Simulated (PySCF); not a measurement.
Computed shifts of a molecule C2H3BF2O, PBE/pcSseg-1 in PySCF, GIAO, gas phase, equivalent atoms averaged, in ppm (number of nuclei): ¹⁹F: -100.9 (1), -269.7 (1). ¹³C: 90.4 (1), 79.0 (1). ¹H: 5.48 (1), 4.83 (1), 4.75 (1). References: ¹⁹F against CFCl3 (σ = 133.6 ppm); ¹¹B against BF3 (σ = 83.9 ppm); ¹⁷O against H2O (σ = 334.3 ppm); ¹³C against TMS (σ = 182.0 ppm); ¹H against TMS (σ = 31.49 ppm), references at their B3LYP-D3(BJ)/def2-TZVP geometries, non-relativistic. Geometry optimised at B3LYP-D3(BJ)/def2-SVP. Other conformers were not sampled.

Q: Which molecule gave these data?
A. O=CB(F)CF
B. C=COB(F)F
C. CC(=O)B(F)F
D. FB1OC[C@H]1F

A: D, FB1OC[C@H]1F
